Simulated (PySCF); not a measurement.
Gas-phase reaction: WOF4 + 2 O3 = WO3 + 4 FO

Method: PySCF energies plus ideal-gas RRHO corrections (1 bar). † marks an energy on the PBE0/def2-TZVP geometry and frequencies. MP2 and CCSD(T) freeze the core. Open shells (unrestricted): FO (multiplicity 2); the rest are closed-shell singlets. Spin-orbit splitting is ignored; it lowers the true energy and changes the entropy of FO. B3LYP is the form with VWN-RPA correlation. W: scalar-relativistic def2 core potential, no spin-orbit coupling. MP2 isn't extrapolated to the basis-set limit. CCSD(T) isn't extrapolated to the basis-set limit. Strong static correlation: O3. Warning, large T1 diagnostic: O3, WO3, WOF4 (CCSD(T)/def2-TZVPP†).

```
level                ΔH°(298 K), kJ
-------------------  --------------
B3LYP/def2-TZVP†               1136
CCSD(T)/def2-TZVPP†            1202
HF/def2-TZVP†                   690
MP2/def2-SVP†                     ?
r2SCAN/def2-TZVP†                 ?
```

Task: Some entries are withheld; supply them.

Result: 
- MP2/def2-SVP†, ΔH°(298 K), kJ: 1319
- r2SCAN/def2-TZVP†, ΔH°(298 K), kJ: 1208
